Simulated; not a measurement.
**LuAl6 (built on the sites of a database entry of LaB6): from the cell to its phonons**

Task: relax LuAl6 (built on the sites of a database entry of LaB6), then find its harmonic phonons.

Main program and level: unnamed code; DFT PBEsol, scalar-relativistic, plane waves, PAW.

The structure was built from a prototype and need not be the compound's stable phase.

## 1. The starting structure

It takes space group Pm-3m (No. 221, cubic). The conventional cell has a = 4.531 Å, b = 4.531 Å, c = 4.531 Å, α = 90.00°, β = 90.00°, γ = 90.00°. Lu has 24 Al at 3.33 Å nearest. Al has 6 Al at 1.79 to 2.74 Å and 4 Lu at 3.33 Å nearest. Farther neighbours are not listed.

## 2. Coarse relaxation

A rough relaxation comes first, because large forces or stress need no tight tolerances yet.

The input, input.yaml:

```yaml
crystal:
  lattice:
    - [4.53128, 0.0, 0.0]
    - [0.0, 4.53128, 0.0]
    - [0.0, 0.0, 4.53128]
  atoms:
    - { symbol: Lu, position: [0.0, 0.0, 0.0] }
    - { symbol: Al, position: [0.1975, 0.5, 0.5] }
    - { symbol: Al, position: [0.5, 0.1975, 0.5] }
    - { symbol: Al, position: [0.8025, 0.5, 0.5] }
    - { symbol: Al, position: [0.5, 0.8025, 0.5] }
    - { symbol: Al, position: [0.5, 0.5, 0.1975] }
    - { symbol: Al, position: [0.5, 0.5, 0.8025] }
kpoints:
  mp_grid: { grid: [4, 4, 4] }
hamiltonian:
  xc: pbesol
scf:
  occupations: { method: gaussian, width: 0.1 }
output:
  forces: true
  stress: true
  eigenvalues: true
relax:
  adjacent_minimum: "off"
  f_tol: 0.05
  max_steps: 80
  cell: { stress_tol: 0.5 }
```

Command:

```sh
dft run input.yaml --threads 8 --pin off --max-ram 14336MiB --backend cpu --events-out ev --progress --plain --runs-dir out
```

Numbers of over 12 decimals in the logs are rounded to 6 here.

Output:

```text
The last accepted step is kept in <dir> (removed where the run ends without a failure and the disk answers)
Engine: dft, aarch64-unknown-linux-gnu
Pseudopotentials: kind: paw
Pseudopotential: Lu, paw, valence charge 25, recommended cutoff 420 eV (normal), Lu.paw
Pseudopotential: Al, paw, valence charge 3, recommended cutoff 420 eV (normal), Al.paw
Functional definition: PBEsol
  exchange = pbesol_x
[...]
- [6.101130, 0, 0]
    - [0, 6.101130, 0]
    - [0, 0.0, 6.101130]
  atoms:
    - { symbol: Lu, position: [-1.4356237166789533e-19, 1.7774388873168055e-19, 2.1192540579546517e-19] }
    - { symbol: Al, position: [0.197594, 0.5, 0.5] }
    - { symbol: Al, position: [0.5, 0.197594, 0.5] }
    - { symbol: Al, position: [0.802406, 0.5, 0.5] }
    - { symbol: Al, position: [0.5, 0.802406, 0.5] }
    - { symbol: Al, position: [0.5, 0.5, 0.197594] }
    - { symbol: Al, position: [0.5, 0.5, 0.802406] }
[key lines of the parts left out:]
SCF converged after 5 iterations
Free energy (F): -17752.750088 eV
Fermi energy:    3.420157 eV
P = ⅓ Tr σ = -0.0680 GPa (-0.680 kbar)
```

Run time: 6.6 s. Hardware: 8 threads of Arm Neoverse V2, shared host; peak memory 0.69 GiB; 40 s of CPU time.

Step by step:

```tsv
step	energy less that of the first step (eV)	largest force component (eV/Å)	pressure (GPa)	volume (Å³)
1	0.0000	8.8270	159.10	93.04
2	-12.1231	2.0417	101.36	107.38
3	-20.1057	0.8309	64.83	123.06
4	-25.5672	0.3378	39.45	140.21
5	-29.0569	0.0844	21.89	158.88
6	-30.9536	0.0403	8.91	179.12
7	-31.4242	0.0165	0.15	196.31
8*	-32.6823	0.0687	6.50	196.31
9	-33.0860	0.0392	2.89	210.58
10	-33.1780	0.0381	-1.18	234.74
11	-33.2130	0.0160	-0.10	227.11
12*	-33.2260	0.0170	-0.07	227.11
```

Relaxation steps marked * repeat the geometry before them on a plane-wave basis chosen anew for their cell, so energy and pressure can jump there.

The run keeps the 48 symmetry operations that it works with, so distortions that break them were not tested.

```tsv
cell as run	before	after	change
a (Å)	4.531	6.101	+34.6 %
b (Å)	4.531	6.101	+34.6 %
c (Å)	4.531	6.101	+34.6 %
volume (Å³/atom)	13.29	32.44	+144.1 %
```

The relaxed structure:

```cif
data_structure
_symmetry_space_group_name_H-M 'P 1'
_symmetry_Int_Tables_number 1
_cell_length_a 6.1011
_cell_length_b 6.1011
_cell_length_c 6.1011
_cell_angle_alpha 90.000
_cell_angle_beta 90.000
_cell_angle_gamma 90.000
_cell_volume 227.11
loop_
_atom_site_label
_atom_site_type_symbol
_atom_site_fract_x
_atom_site_fract_y
_atom_site_fract_z
_atom_site_occupancy
Lu1 Lu 0.00000 0.00000 0.00000 1
Al2 Al 0.19759 0.50000 0.50000 1
Al3 Al 0.50000 0.19759 0.50000 1
Al4 Al 0.80241 0.50000 0.50000 1
Al5 Al 0.50000 0.80241 0.50000 1
Al6 Al 0.50000 0.50000 0.19759 1
Al7 Al 0.50000 0.50000 0.80241 1
```

This step gave:

```yaml
pressure: -0.06803 GPa
volume_per_atom: 32.44 Å³
gap_on_the_k_mesh: 0 eV
```

In this step the volume went from 13.29 to 32.44 Å³/atom.

## 3. Relaxation

Harmonic phonons are second derivatives at a point where the forces vanish, and they are wanted at zero stress, so atoms and cell are relaxed first.

The input, input.yaml:

```yaml
crystal:
  lattice:
    - [6.1011298971, 0.0, 0.0]
    - [0.0, 6.1011298971, 0.0]
    - [0.0, 0.0, 6.1011298971]
  atoms:
    - { symbol: Lu, position: [0.0, 0.0, 0.0] }
    - { symbol: Al, position: [0.1975937513, 0.5, 0.5] }
    - { symbol: Al, position: [0.5, 0.1975937513, 0.5] }
    - { symbol: Al, position: [0.8024062487, 0.5, 0.5] }
    - { symbol: Al, position: [0.5, 0.8024062487, 0.5] }
    - { symbol: Al, position: [0.5, 0.5, 0.1975937513] }
    - { symbol: Al, position: [0.5, 0.5, 0.8024062487] }
kpoints:
  mp_grid: { grid: [6, 6, 6] }
hamiltonian:
  xc: pbesol
scf:
  occupations: { method: gaussian, width: 0.1 }
output:
  forces: true
  stress: true
  eigenvalues: true
  write_density: true
  write_potential: true
  elf: true
  volumetric_format: npy
relax:
  adjacent_minimum: "off"
  f_tol: 0.005
  max_steps: 80
  cell: { stress_tol: 0.05 }
```

Output:

```text
[...]
Crystal: 7 atoms, lattice volume = 227.107 Å³
Basis set: ecut = 420 eV, 4385 PW (Γ), exchange–correlation on 90×90×90 points (8 copies of the dense FFT grid, shifted against one another)
Bands: 29, of which v1, the nominal top of the filled ones, is band 22 counted from 1 (21 counted from 0)
Symmetry: 48 space group operations
[...]
k-points: 20 of 216
[...]
SCF iter   1: F=—  HF=-17752.772747 eV  |F-HF|=—  |Δ(HF+E_count)|=         —  Δρ=2.96e-3  dr2=3.43e-2  ethr=1.77e-3  ⟨swp⟩=7.7  Hψ=2818  notcnv=0
[...]
SCF iter   8: F=-17752.763936 eV  HF=-17752.763936 eV  |F-HF|=1.54e-8  |Δ(HF+E_count)|=   3.84e-7  Δρ=3.17e-6  dr2=4.10e-8  ethr=2.33e-10  ⟨swp⟩=14.3  Hψ=4735  notcnv=0
SCF 1 converged in 8 iterations: F = -17752.763936 eV  dr2 = 4.10e-8
[...]
relax step   1: F+E_penalty+E_count = -17752.76393578 eV  Δ(F+E_penalty+E_count) = +0.000e0 eV  max|allowed force component| = 5.182e-2 eV/Å  Δτ_max = 0.0000 Å  P = -0.146 GPa  Ω = 227.107 Å³  (8 SCF iters, dr2 threshold 1.00e-7 eV, accepted)
Crystal: 7 atoms, lattice volume = 226.531 Å³
[...]
SCF iter   6: F=-17752.764600 eV  HF=-17752.764600 eV  |F-HF|=6.76e-9  |Δ(HF+E_count)|=   3.42e-8  Δρ=3.19e-6  dr2=5.28e-8  ethr=3.90e-10  ⟨swp⟩=7.0  Hψ=3837  notcnv=0
SCF 2 converged in 6 iterations: F = -17752.764600 eV  dr2 = 5.28e-8
relax step   2: F+E_penalty+E_count = -17752.76460016 eV  Δ(F+E_penalty+E_count) = -6.644e-4 eV  max|allowed force component| = 2.985e-3 eV/Å  Δτ_max = 0.0015 Å  P = -0.041 GPa  Ω = 226.531 Å³  energy of the carried Pulay correction = +9.927e-5 eV  (6 SCF iters, dr2 threshold 1.68e-7 eV, accepted)
[...]
SCF iter   1: F=—  HF=-17752.764510 eV  |F-HF|=—  |Δ(HF+E_count)|=         —  Δρ=3.90e-6  dr2=6.43e-8  ethr=5.81e-7  ⟨swp⟩=3.5  Hψ=4398  notcnv=0
eigensolver tolerance schedule: the retry pair's looser diagonalisation over-reported the residual by 3882.88 of it (diagonalisation noise at 2.68 of the residual, at the tolerance the schedule requests for it); recorded, not acted on — ethr = c·dr2/N_el stays at c = 1.0e-1
[...]
SCF iter   2: F=—  HF=-17752.764513 eV  |F-HF|=—  |Δ(HF+E_count)|=   2.31e-6  Δρ=3.43e-6  dr2=3.25e-8  ethr=1.50e-10  ⟨swp⟩=3.0  Hψ=1220  notcnv=0
[...]
SCF iter   6: F=-17752.764513 eV  HF=-17752.764513 eV  |F-HF|=3.64e-12  |Δ(HF+E_count)|=  2.04e-10  Δρ=8.10e-8  dr2=1.75e-11  ethr=1.00e-12  ⟨swp⟩=5.6  Hψ=3291  notcnv=0
SCF 3 converged in 6 iterations: F = -17752.764513 eV  dr2 = 1.75e-11
relax step   3: F+E_penalty+E_count = -17752.76451274 eV  Δ(F+E_penalty+E_count) = +8.742e-5 eV  max|allowed force component| = 2.878e-3 eV/Å  Δτ_max = 0.0000 Å  P = -0.042 GPa  Ω = 226.531 Å³  stress off target by 4.20e-2 GPa  SCF on the basis re-selected at this cell (its energy is not comparable with the rows above)  (6 SCF iters)
basis re-selected at this cell: Δ(F+E_penalty+E_count) = +8.742e-5 eV, ΔP = -0.001 GPa vs the last step (what re-selecting the basis moved, of the pressure what is left beyond the Pulay correction that the steps carried, after the strain that the cell walked since its last selection, with what the two solves' SCF thresholds leave and, on support functions, any second-order correction that the steps lacked; it is no m [...]
SCF converged after 6 iterations
Free energy (F): -17752.764513 eV
[...]
Internal energy: -17752.744397 eV  (E = F + TS)
E sigma→0 (E₀):  -17752.754455 eV
Entropy (-TS):   -0.020116 eV (-2.874 meV/atom)
Fermi energy:    3.479932 eV
[...]
--- Forces (eV/Å), atoms counted from 1 ---
  atom   1  Lu    -0.00000000    -0.00000000    -0.00000000
  atom   2  Al    -0.00287814     0.00000000     0.00000000
  atom   3  Al    -0.00000000    -0.00287814     0.00000000
  atom   4  Al     0.00287814    -0.00000000     0.00000000
  atom   5  Al     0.00000000     0.00287814    -0.00000000
  atom   6  Al    -0.00000000     0.00000000    -0.00287814
  atom   7  Al     0.00000000    -0.00000000     0.00287814
  max |Σ_I F_I| component: 5.64e-18 eV/Å
--- Stress (GPa, compression-positive) ---
       -0.041961       0.000000      -0.000000
        0.000000      -0.041961       0.000000
       -0.000000       0.000000      -0.041961
  P = ⅓ Tr σ = -0.0420 GPa (-0.420 kbar)
--- Band table (eV; the first three rows and the last of 20) ---
  k-point 0: bands = [... 18 lower, 3.2001, 3.5519, 3.5519, 3.5519, 4.4649, 4.4649, 5.0873, 5.0873, ... 3 higher]
  k-point 1: bands = [... 18 lower, 2.9090, 3.2367, 3.2367, 3.6190, 4.0928, 4.5236, 4.6886, 4.6886, ... 3 higher]
  k-point 2: bands = [... 18 lower, 2.4644, 2.7800, 2.7800, 3.6602, 3.7997, 4.4087, 4.4087, 4.6705, ... 3 higher]
  k-point 19: bands = [... 18 lower, 2.1761, 3.3860, 3.3860, 3.3860, 4.7335, 4.7335, 4.7335, 4.8246, ... 3 higher]
--- Relaxed structure (2 steps of the walk, 2 accepted, 1 SCFs on fresh bases) ---
[...]
cell:  # Å, volume = 226.5314 Å³
    - [6.095970, 0, 0]
    - [0, 6.095970, 0.0]
    - [0, 0.0, 6.095970]
  atoms:
    - { symbol: Lu, position: [0, 0, 0] }
    - { symbol: Al, position: [0.197847, 0.5, 0.5] }
    - { symbol: Al, position: [0.5, 0.197847, 0.5] }
    - { symbol: Al, position: [0.802153, 0.5, 0.5] }
    - { symbol: Al, position: [0.5, 0.802153, 0.5] }
    - { symbol: Al, position: [0.5, 0.5, 0.197847] }
    - { symbol: Al, position: [0.5, 0.5, 0.802153] }
```

Run time: 3.6 s. Hardware: 8 threads; peak memory 0.76 GiB.

Little changed from the start: no atom moved by 0.005 Å and no cell edge by 0.1 %.

Numbers from this step:

* pressure: -0.04196 GPa
* volume per atom: 32.36 Å³

Valence density in the ac plane at fractional y = 0.500, with atoms of Al within 0.2 Å of it. It is the smooth field of the valence electrons, not physical close to the nuclei.

Values in e/Å³, 9 rows by 16 columns, each cell a mean:
```
0.01 0.01 0.02 0.04 0.07 0.13 0.22 0.27 0.28 0.25 0.18 0.10 0.05 0.03 0.02 0.01
0.03 0.03 0.04 0.06 0.10 0.16 0.15 0.09 0.08 0.11 0.17 0.13 0.08 0.05 0.03 0.03
0.09 0.10 0.11 0.14 0.19 0.24 0.24 0.18 0.16 0.21 0.25 0.22 0.16 0.12 0.10 0.09
0.27 0.23 0.14 0.13 0.19 0.26 0.26 0.22 0.22 0.24 0.27 0.24 0.15 0.12 0.18 0.26
0.37 0.27 0.11 0.07 0.12 0.22 0.23 0.19 0.17 0.21 0.24 0.18 0.08 0.08 0.17 0.34
0.21 0.19 0.15 0.15 0.22 0.27 0.27 0.24 0.23 0.25 0.28 0.25 0.18 0.14 0.17 0.20
0.06 0.07 0.08 0.11 0.16 0.21 0.21 0.13 0.12 0.17 0.22 0.19 0.13 0.10 0.07 0.07
0.02 0.02 0.03 0.05 0.09 0.14 0.16 0.12 0.11 0.13 0.16 0.12 0.07 0.04 0.03 0.02
0.01 0.01 0.02 0.03 0.07 0.13 0.23 0.32 0.34 0.28 0.18 0.09 0.05 0.02 0.02 0.01
```
Columns run along a (6.1 Å), rows up along c (6.1 Å). Atoms in or near the plane, at fractional coordinates: Al at (0.20, 0.50), Al at (0.80, 0.50), Al at (0.50, 0.20), Al at (0.50, 0.80).

ELF in the ac plane at fractional y = 0.500, with atoms of Al within 0.2 Å of it. It is the smooth field of the valence electrons, not physical close to the nuclei.

Ten even steps from '0' (0.03) to '9' (0.97), each cell a mean:
```
00013689999742000
00013565446642100
00124530111543110
22245640212664322
54457773015776444
87557876347876567
98313665345752169
98110243224411149
98120143223302149
98201454335630059
87536775446774368
65557874126876556
33346761003775433
11134530211554211
00013552113542100
00013578888742000
00013689999852000
```
Columns run along a (6.1 Å), rows up along c (6.1 Å). Atoms in or near the plane, at fractional coordinates: Al at (0.20, 0.50), Al at (0.80, 0.50), Al at (0.50, 0.20), Al at (0.50, 0.80).

Electrostatic potential energy in the ac plane at fractional y = 0.500, with atoms of Al within 0.2 Å of it. With pseudopotentials it is smooth inside the atoms' cores, unlike the true potential.

Ten even steps from '0' (-13 eV) to '9' (8 eV), each cell a mean:
```
99999874335899999
99999740001689999
99998711430489999
99998611530478999
99887730100577889
87544663225654468
74000267777500015
51142057887203303
50253057887215403
62010167777301104
76211466556631147
98766641002676778
99988610320478899
99998611540489999
99999720210589999
99999862014799999
99999976557899999
```
Columns run along a (6.1 Å; values clipped at the 3rd and 97th percentile), rows up along c (6.1 Å). Atoms in or near the plane, at fractional coordinates: Al at (0.20, 0.50), Al at (0.80, 0.50), Al at (0.50, 0.20), Al at (0.50, 0.80).

In this step the volume went from 32.44 to 32.36 Å³/atom.

## 4. Tight relaxation

Phonons need a cell at rest on their own settings, so the relaxation is repeated with tight tolerances on forces and stress on the k mesh and occupations of the first response run.

The input, input.yaml:

```yaml
crystal:
  lattice:
    - [6.0959698759, 0.0, 0.0]
    - [0.0, 6.0959698759, 0.0]
    - [0.0, 0.0, 6.0959698759]
  atoms:
    - { symbol: Lu, position: [0.0, 0.0, 0.0] }
    - { symbol: Al, position: [0.1978473895, 0.5, 0.5] }
    - { symbol: Al, position: [0.5, 0.1978473895, 0.5] }
    - { symbol: Al, position: [0.8021526105, 0.5, 0.5] }
    - { symbol: Al, position: [0.5, 0.8021526105, 0.5] }
    - { symbol: Al, position: [0.5, 0.5, 0.1978473895] }
    - { symbol: Al, position: [0.5, 0.5, 0.8021526105] }
kpoints:
  mp_grid: { grid: [6, 6, 6] }
hamiltonian:
  xc: pbesol
scf:
  occupations: { method: methfessel_paxton, width: 0.2 }
output:
  forces: true
  stress: true
  eigenvalues: true
relax:
  adjacent_minimum: "off"
  f_tol: 0.001
  max_steps: 60
  cell: { stress_tol: 0.01 }
```

Output:

```text
[...]
Crystal: 7 atoms, lattice volume = 226.531 Å³
Basis set: ecut = 420 eV, 4385 PW (Γ), exchange–correlation on 90×90×90 points (8 copies of the dense FFT grid, shifted against one another)
Bands: 29, of which v1, the nominal top of the filled ones, is band 22 counted from 1 (21 counted from 0)
Symmetry: 48 space group operations
[...]
k-points: 20 of 216
[...]
cell:  # Å, volume = 226.2227 Å³
    - [6.093199, 0, 0]
    - [0, 6.093199, 0.0]
    - [0, 0.0, 6.093199]
  atoms:
    - { symbol: Lu, position: [0, 0, 0] }
    - { symbol: Al, position: [0.197791, 0.5, 0.5] }
    - { symbol: Al, position: [0.5, 0.197791, 0.5] }
    - { symbol: Al, position: [0.802209, 0.5, 0.5] }
    - { symbol: Al, position: [0.5, 0.802209, 0.5] }
    - { symbol: Al, position: [0.5, 0.5, 0.197791] }
    - { symbol: Al, position: [0.5, 0.5, 0.802209] }
[key lines of the parts left out:]
SCF converged after 8 iterations
Free energy (F): -17752.751821 eV
Fermi energy:    3.486044 eV
P = ⅓ Tr σ = -0.0004 GPa (-0.004 kbar)
```

Run time: 5.4 s. Hardware: 8 threads; peak memory 0.76 GiB; 37 s of CPU time.

Little changed from the start: no atom moved by 0.005 Å and no cell edge by 0.1 %.

Numbers from this step:

```
pressure        : -4.43e-4 GPa
volume per atom : 32.32 Å³
```

The largest force component left is 0.065 meV/Å and the pressure is 0.000 GPa, within the tolerances set. The cell now holds 32.32 Å³/atom.

## 5. Zone-centre response

The zone centre comes first: it holds the modes that light can see, as far as symmetry allows. No field response is asked, since the mesh shows no gap.

The input, input.yaml:

```yaml
crystal:
  lattice:
    - [6.0931991506, 0.0, 0.0]
    - [0.0, 6.0931991506, 0.0]
    - [0.0, 0.0, 6.0931991506]
  atoms:
    - { symbol: Lu, position: [0.0, 0.0, 0.0] }
    - { symbol: Al, position: [0.1977913975, 0.5, 0.5] }
    - { symbol: Al, position: [0.5, 0.1977913975, 0.5] }
    - { symbol: Al, position: [0.8022086025, 0.5, 0.5] }
    - { symbol: Al, position: [0.5, 0.8022086025, 0.5] }
    - { symbol: Al, position: [0.5, 0.5, 0.1977913975] }
    - { symbol: Al, position: [0.5, 0.5, 0.8022086025] }
kpoints:
  mp_grid: { grid: [6, 6, 6] }
hamiltonian:
  xc: pbesol
scf:
  occupations: { method: methfessel_paxton, width: 0.2 }
output:
  eigenvalues: true
phonons:
  method: dfpt
```

Output:

```text
zone centre: on kpoints.mp_grid the ground state, and the responses unless they are solved on pairs of k-points, stand on 64 of the mesh's 216 k-points, reduced under 4 symmetry operations, with k and −k counted as one. Each operation leaves every solved displacement unchanged or reverses it
[...]
Crystal: 7 atoms, lattice volume = 226.223 Å³
Basis set: ecut = 420 eV, 4385 PW (Γ), exchange–correlation on 90×90×90 points (8 copies of the dense FFT grid, shifted against one another)
Bands: 29, of which v1, the nominal top of the filled ones, is band 22 counted from 1 (21 counted from 0)
Symmetry: 48 space group operations
k-points: 64 of 216 (irreducible under 4 space group operations, time reversal used)
[...]
SCF iter   1: F=—  HF=-17752.760943 eV  |F-HF|=—  |Δ(HF+E_count)|=         —  Δρ=3.04e-3  dr2=3.59e-2  ethr=1.77e-3  ⟨swp⟩=7.6  Hψ=9034  notcnv=0
[...]
SCF iter  12: F=-17752.751821 eV  HF=-17752.751821 eV  |F-HF|=7.28e-12  |Δ(HF+E_count)|=  3.64e-12  S|Δr|=    0.00e0  Δρ=1.27e-8  dr2=6.21e-13  ethr=1.00e-12  ⟨swp⟩=9.0  Hψ=8547  notcnv=0
SCF 1 converged in 12 iterations: F = -17752.751821 eV  dr2 = 6.21e-13
[...]
DFPT response loops at Γ: preconditioner auto → Kerker (q_TF=auto, 2.069 Å⁻¹) (partly filled bands, converged f_vac=0.000); β = 1.00, the filter's whole step (`scf.mixing.beta` (0.50) is not read by the response loops under this deck's `scf.mixing.preconditioner`; to damp them name `kerker` or `kerker_dos`, under which they read `scf.mixing.beta`, and type it under 1.00, their step now; both keys bind the ground state too); Broyden in place of MSR1
SCF converged after 12 iterations
[...]
Free energy (F): -17752.751821 eV
[...]
Internal energy: -17752.750521 eV  (E = F + TS)
E sigma→0 (E₀):  -17752.751496 eV
Entropy (-TS):   -0.001301 eV (-0.186 meV/atom)
Fermi energy:    3.486044 eV
[...]
--- Band table (eV; the first three rows and the last of 64) ---
  k-point 0: bands = [... 18 lower, 3.2127, 3.5610, 3.5610, 3.5610, 4.4749, 4.4749, 5.0991, 5.0991, ... 3 higher]
  k-point 1: bands = [... 18 lower, 2.9207, 3.2454, 3.2454, 3.6282, 4.1014, 4.5337, 4.6992, 4.6992, ... 3 higher]
  k-point 2: bands = [... 18 lower, 2.4755, 2.7881, 2.7881, 3.6677, 3.8095, 4.4186, 4.4186, 4.6810, ... 3 higher]
  k-point 63: bands = [... 18 lower, 2.1855, 3.3969, 3.3969, 3.3969, 4.7445, 4.7445, 4.7445, 4.8355, ... 3 higher]
--- Phonons (Γ-DFPT): 3 representative perturbations + reference, on 64 of 216 k-points (Σ response iterations 10) ---
  k mesh reduced under 4 symmetry operations, with k and −k counted as one. Each operation leaves every solved displacement unchanged or reverses it
  ASR residual: 8.297e-5 → 0.000e0 eV/Å²; symmetrization residual: 3.831e-6 eV/Å²
  ASR residual per site (eV/Å²): 8.30e-5 2.52e-5 2.52e-5 2.52e-5 2.52e-5 2.52e-5 2.52e-5
  Γ frequencies (cm⁻¹): -84.42 -84.42 -84.42 -63.17 -63.17 -63.17 0.00 0.00 0.00 169.62 169.62 169.62 246.31 246.31 246.31 326.43 326.43 326.43 449.11 449.11 563.16
  non-analytic LO–TO correction: not included (Born effective charges unavailable; polar crystals: no LO–TO splitting at Γ)
```

Elapsed: 22 s, on 8 threads; peak memory 1.9 GiB; 2.7 min of CPU time.

Numbers from this step:

| Property | Result |
| --- | --- |
| sum-rule residual before enforcement | 8.30e-5 eV/Å² |
| point group | m-3m |
| highest optical mode at the zone centre (no LO-TO term) | 563.2 cm⁻¹ |
| lowest optical zone-centre mode | -84.42 cm⁻¹ |

Patterns of degenerate modes are one choice out of their space. Modes at Γ, with each element's share of the kinetic energy (negative means imaginary):

```tsv
mode	frequency (cm⁻¹)	symmetry	Lu %	Al %
1	-84.4	T1g	0	100
2	-84.4	T1g	0	100
3	-84.4	T1g	0	100
4	-63.2	T1u	48	52
5	-63.2	T1u	48	52
6	-63.2	T1u	48	52
7	0.0	acoustic	52	48
8	0.0	acoustic	52	48
9	0.0	acoustic	52	48
10	169.6	T2u	0	100
11	169.6	T2u	0	100
12	169.6	T2u	0	100
13	246.3	T2g	0	100
14	246.3	T2g	0	100
15	246.3	T2g	0	100
16	326.4	T1u	0	100
17	326.4	T1u	0	100
18	326.4	T1u	0	100
19	449.1	Eg	0	100
20	449.1	Eg	0	100
21	563.2	A1g	0	100
```

Displacements in mode 2 (-84.4 cm⁻¹), the largest set to 1:
```
Lu1  0.00  0.00  0.00
Al2  0.00 -0.14  0.01
Al3  0.14  0.00 -1.00
Al4  0.00  0.14 -0.01
Al5 -0.14  0.00  1.00
Al6 -0.01  1.00  0.00
Al7  0.01 -1.00  0.00
```

Displacements in mode 18 (326.4 cm⁻¹), the largest set to 1:
```
Lu1  0.00  0.00  0.00
Al2  0.00 -0.49 -0.29
Al3  0.00  1.00 -0.29
Al4  0.00 -0.49 -0.29
Al5  0.00  1.00 -0.29
Al6  0.00 -0.49  0.59
Al7  0.00 -0.49  0.59
```

Before it was imposed, the acoustic sum rule was missed by 8.3e-5 eV/Å². Small misses are needed for a sound result but don't prove that mesh and cutoff are converged. The lowest optical mode is imaginary, 84.4i cm⁻¹, so the energy falls along it.

[end of part 1 of 2]

[Logs are printed without paths, hosts, clocks, repeated set-up lines and the standing remarks that a program may print on its own settings, such as how far it seeks lower states.]

[Hosts, paths, dates, database ids (printed as entryN), source tags and the programs' standing remarks are cut or masked in the printed files.]
